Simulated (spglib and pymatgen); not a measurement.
## BaYAgSe3 in Cmcm

Space group Cmcm (No. 63); a = 4.2969 Å, b = 14.3423 Å, c = 10.8131 Å, α = β = γ = 90.00°

```tsv
atom	site	symmetry	x	y	z
Ba	4c	m2m	0.0000	0.2487	0.2500
Y	4a	2/m..	0.0000	0.0000	0.0000
Ag	4c	m2m	0.0000	0.5304	0.2500
Se	8f	m..	0.0000	0.6355	0.0501
Se	4c	m2m	0.0000	0.0796	0.7500
```

Question: Decompose the zone-centre vibrations into irreducible representations and say which are IR or Raman active.

Answer: Point group mmm, 12 atoms in the primitive cell, 36 modes. Γ = 5Ag + 4B1g + B2g + 5B3g + 2Au + 7B1u + 7B2u + 5B3u. Acoustic: B1u + B2u + B3u. IR active: 6B1u + 6B2u + 4B3u. Raman active: 5Ag + 4B1g + B2g + 5B3g. Silent: 2Au. (Labels as in phonopy's character tables, standard setting.)

Structure: Materials Project mp-6647, relaxed with DFT. By spglib and pymatgen, symprec 0.01 Å.
